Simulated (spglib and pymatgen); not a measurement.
NbCrGe: one structure

An unreduced description of a crystal follows.

```cif
data_Cr3Ge3Nb3
_chemical_formula_sum 'Cr3 Ge3 Nb3'
_space_group_name_H-M_alt 'P 1'
_space_group_IT_number 1
_cell_length_a 6.76982
_cell_length_b 11.72567
_cell_length_c 12.20237
_cell_angle_alpha 163.932
_cell_angle_beta 33.675
_cell_angle_gamma 150.000
loop_
_space_group_symop_operation_xyz
  'x, y, z'
loop_
_atom_site_label
_atom_site_type_symbol
_atom_site_fract_x
_atom_site_fract_y
_atom_site_fract_z
_atom_site_occupancy
Cr1 Cr 0.08628 0.88300 0.15954 1
Cr2 Cr 0.31747 0.37046 0.15954 1
Cr3 Cr 0.31747 0.62673 0.15954 1
Ge1 Ge 0.57374 0.12673 0.65954 1
Ge2 Ge 0.57374 0.96007 0.15954 1
Ge3 Ge 0.57374 0.29340 0.15954 1
Nb1 Nb 0.76532 0.72252 0.65954 1
Nb2 Nb 0.97795 0.12673 0.65954 1
Nb3 Nb 0.97795 0.53094 0.65954 1
```

Q: Determine the space group and list the independent atoms.

A: Hexagonal, point group -6m2, Pearson symbol hP9; the primitive cell holds 9 atoms. Sites, in one of the equivalent choices of origin:

Space group P-62m (No. 189); a = 6.7698 Å, b = 6.7698 Å, c = 3.3773 Å, α = 90.00°, β = 90.00°, γ = 120.00°

```csv
atom,site,symmetry,x,y,z
Nb,3g,m2m,0.4042,0.4042,0.5000
Cr,3f,m2m,0.0000,0.2563,0.0000
Ge,2c,-6..,0.3333,0.6667,0.0000
Ge,1b,-62m,0.0000,0.0000,0.5000
```

Structure: Materials Project mp-21440, relaxed with DFT. By spglib and pymatgen, symprec 0.01 Å.
